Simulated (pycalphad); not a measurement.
CALPHAD calculation (pycalphad, COST 507 light-alloy database (1999)), 1 atm. The database dates from 1999; later assessments differ in places, in temperatures and in the compounds included. Amounts are mole fractions of atoms.

Problem. Give the equilibrium state of Mg-0.6821Cr (wt.%) at 930 K.

Solution. 
```
T = 930.00 K, P = 101325 Pa, N = 1 mol of atoms
G = -41851 J/mol, H = 26438 J/mol, S = 73.43 J/(mol K)  (SER reference)
chemical potentials (J/mol): Mg -41880, Cr -32848
phase             fraction      x(Mg)      x(Cr)
LIQUID              0.9968     1.0000   4.21e-06
BCC_A2              0.0032   5.67e-05     0.9999
```

Problem. Give the equilibrium state of Mg-0.6821Cr (wt.%) at 530 K.

Solution. 
```
T = 530.00 K, P = 101325 Pa, N = 1 mol of atoms
G = -19181 J/mol, H = 6086 J/mol, S = 47.67 J/(mol K)  (SER reference)
chemical potentials (J/mol): Mg -19197, Cr -14277
phase             fraction      x(Mg)      x(Cr)
HCP_A3              0.9968     1.0000   2.42e-05
BCC_A2              0.0032   4.22e-05     1.0000
```

BCC_A2 is bcc; HCP_A3 is hcp.
